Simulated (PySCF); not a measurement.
trifluoroiodomethane (CF3I), SMILES FC(I)(F)F.

Geometry: r2SCAN-D4/def2-SVP. The def2 effective core potentials stand for the cores of I; spin–orbit coupling is left out.

Two levels are set side by side: TDA-PBE/def2-SVPD (PySCF) and TDA-M06-2X/def2-SVPD (PySCF). Vertical, same geometry. The lowest singlet is HOMO→LUMO 99 % with PBE and HOMO→LUMO 97 % with the other functional; states are paired by order. Differences are taken from unrounded values.

```tsv
quantity	TDA-M06-2X	TDA-PBE	TDA-PBE minus TDA-M06-2X
lowest singlet excitation (eV)	4.65	4.46	-0.19
lowest triplet excitation (TDA) (eV)	4.00	3.75	-0.25
first bright state (f over 0.05) (eV)	7.76	7.11	-0.66
its oscillator strength	0.16	0.13	-0.02
```

A lower first singlet is the usual sign of a functional without exact exchange. Differences between two approximate levels are no errors against the true value.

Rough cost on one machine, each run with all the roots and properties that it gave: TDA-M06-2X against TDA-PBE about 7 times.
